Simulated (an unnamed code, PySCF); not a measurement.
A series of C-C bond dissociation energy values:

A. CC[SiH3] [ethylsilane] -> [CH3] (CH3) + [CH2][SiH3]
B. CC(C)C=O → C[CH]C + [CH]=O
C. CCS [ethanethiol] -> [CH3] (CH3) + [CH2]S
D. C[C@H]1CO1 → [CH3] (CH3) + [CH]1CO1

Quantity: bond dissociation energy (enthalpy at 298 K, with B3LYP-D3(BJ) rigid-rotor harmonic-oscillator terms from PySCF), kcal/mol. Structures are relaxed separately at B3LYP-D3(BJ)/def2-TZVP in the unnamed code, one conformer each, not searched for the lowest. Correlated levels leave the core frozen unless marked. Open shells are spin-unrestricted. Spin-orbit coupling is left out. No relativistic terms. CBS(X,Y): correlation extrapolated as X^-3; Hartree-Fock from the larger set. [CCSD(T)-MP2]/basis is that difference in the basis named.

```tsv
	PBE0/def2-SVP (unnamed code)	SCS-MP2/6-31G (unnamed code)	CCSD/6-31G (unnamed code)	RI-MP2/CBS(cc-pV(T+d)Z,cc-pV(Q+d)Z)+[CCSD(T)-MP2]/cc-pV(T+d)Z (unnamed code)
A	87.3	78.3	75.5	[?]
B	80.1	78.0	75.3	[?]
C	83.5	82.4	79.1	[?]
D	96.3	92.3	89.1	[?]
```

**Question.** What belongs in the gaps?

**Answer.** 
- A, RI-MP2/CBS(cc-pV(T+d)Z,cc-pV(Q+d)Z)+[CCSD(T)-MP2]/cc-pV(T+d)Z (unnamed code): 86.8
- B, RI-MP2/CBS(cc-pV(T+d)Z,cc-pV(Q+d)Z)+[CCSD(T)-MP2]/cc-pV(T+d)Z (unnamed code): 82.8
- C, RI-MP2/CBS(cc-pV(T+d)Z,cc-pV(Q+d)Z)+[CCSD(T)-MP2]/cc-pV(T+d)Z (unnamed code): 84.1
- D, RI-MP2/CBS(cc-pV(T+d)Z,cc-pV(Q+d)Z)+[CCSD(T)-MP2]/cc-pV(T+d)Z (unnamed code): 97.4
